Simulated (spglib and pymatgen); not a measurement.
# CsFeNiF$_{6}$ in Imma

Space group Imma (No. 74); a = 7.258 Å, b = 7.374 Å, c = 10.333 Å, α = 90.00°, β = 90.00°, γ = 90.00°

```json
[
 {"atom": "Cs", "site": "4e", "symmetry": "mm2", "x": "0.0000", "y": "0.2500", "z": "0.6186"},
 {"atom": "Fe", "site": "4a", "symmetry": "2/m..", "x": "0.0000", "y": "0.0000", "z": "0.0000"},
 {"atom": "Ni", "site": "4c", "symmetry": ".2/m.", "x": "0.2500", "y": "0.2500", "z": "0.2500"},
 {"atom": "F", "site": "4e", "symmetry": "mm2", "x": "0.0000", "y": "0.7500", "z": "0.0671"},
 {"atom": "F", "site": "4e", "symmetry": "mm2", "x": "0.0000", "y": "0.2500", "z": "0.3240"},
 {"atom": "F", "site": "16j", "symmetry": "1", "x": "0.1905", "y": "0.0534", "z": "0.1229"}
]
```

Q: Do the factor-group analysis of the Γ-point phonons.

A: Point group mmm, 18 atoms in the primitive cell, 54 modes. Γ = 6Ag + 3B1g + 6B2g + 6B3g + 5Au + 10B1u + 9B2u + 9B3u. Acoustic: B1u + B2u + B3u. IR active: 9B1u + 8B2u + 8B3u. Raman active: 6Ag + 3B1g + 6B2g + 6B3g. Silent: 5Au. (Labels as in phonopy's character tables, standard setting.)

The structure is the DFT-relaxed one (GGA, GGA+U or r2SCAN) of Materials Project entry mp-1225937. (spglib and pymatgen; tolerance 0.01 Å.)
